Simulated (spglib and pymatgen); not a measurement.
Space group R-3m, hexagonal axes (No. 166); a = b = 3.4312 Å, c = 18.5719 Å, α = β = 90.00°, γ = 120.00°

| atom | site | symmetry | x | y | z |
|---|---|---|---|---|---|
| K | 3a | -3m | 0.0000 | 0.0000 | 0.0000 |
| Ho | 3b | -3m | 0.0000 | 0.0000 | 0.5000 |
| O | 6c | 3m | 0.0000 | 0.0000 | 0.2284 |

### Question
Expand the sites to the full conventional cell.

### Answer
12 atoms, in fractional coordinates:

```json
[
 {"atom": "K", "x": "0.0000", "y": "0.0000", "z": "0.0000"},
 {"atom": "K", "x": "0.3333", "y": "0.6667", "z": "0.6667"},
 {"atom": "K", "x": "0.6667", "y": "0.3333", "z": "0.3333"},
 {"atom": "Ho", "x": "0.0000", "y": "0.0000", "z": "0.5000"},
 {"atom": "Ho", "x": "0.3333", "y": "0.6667", "z": "0.1667"},
 {"atom": "Ho", "x": "0.6667", "y": "0.3333", "z": "0.8333"},
 {"atom": "O", "x": "0.0000", "y": "0.0000", "z": "0.2284"},
 {"atom": "O", "x": "0.0000", "y": "0.0000", "z": "0.7716"},
 {"atom": "O", "x": "0.3333", "y": "0.6667", "z": "0.4383"},
 {"atom": "O", "x": "0.3333", "y": "0.6667", "z": "0.8951"},
 {"atom": "O", "x": "0.6667", "y": "0.3333", "z": "0.1049"},
 {"atom": "O", "x": "0.6667", "y": "0.3333", "z": "0.5617"}
]
```

Coordinates from mp-754883 of the Materials Project (computed, not measured). Analysis: spglib and pymatgen, 0.01 Å.
